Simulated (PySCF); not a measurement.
Gas-phase reaction: TiO₂ + 3 Cl + 2 H ⇌ TiCl₃OH + OH

Energies from PySCF, thermal terms from the rigid-rotor harmonic-oscillator model, ideal gas at 1 bar. † marks an energy on the PBE0/def2-TZVP geometry and frequencies; other levels use their own. 6-31G* has spherical d functions here. Open shells (unrestricted): Cl (multiplicity 2, electronic degeneracy 6), H (multiplicity 2), OH (multiplicity 2, electronic degeneracy 4); the rest are closed-shell singlets. Spin-orbit splitting is ignored; it lowers the true energy and changes the entropy of Cl, OH. B3LYP is the form with VWN-RPA correlation. TiCl₃OH: computed as isolated molecules; such fragments, hydroxides, amides, oligomers or adducts are transient or little studied in the gas. The harmonic model lacks anharmonicity and excited electronic states, which grow with temperature; levels with a mode under 35 cm⁻¹ are left out. Soft modes under 120 cm⁻¹ make the harmonic entropy rough for TiCl₃OH. Warning, point group unlike the PBE0 one: TiCl₃OH (HF/6-31G*).

ΔH° and ΔS° at 298 K: B3LYP/def2-TZVP† -1342 kJ, -423 J/K; HF/6-31G* -1151 kJ, -419 J/K; PBE/def2-TZVP† -1335 kJ, -423 J/K.

**Question.** With the heat capacities included, give log10 K (1 bar) at 800, 1000, 1800, 2000, 2500 K from B3LYP/def2-TZVP†, HF/6-31G*, PBE/def2-TZVP†.

**Answer.** 
```csv
T (K),B3LYP/def2-TZVP†,HF/6-31G*,PBE/def2-TZVP†
800,65.4,53.2,64.9
1000,47.8,38.1,47.5
1800,16.5,11.2,16.3
2000,12.6,7.9,12.4
2500,5.6,1.8,5.4
```
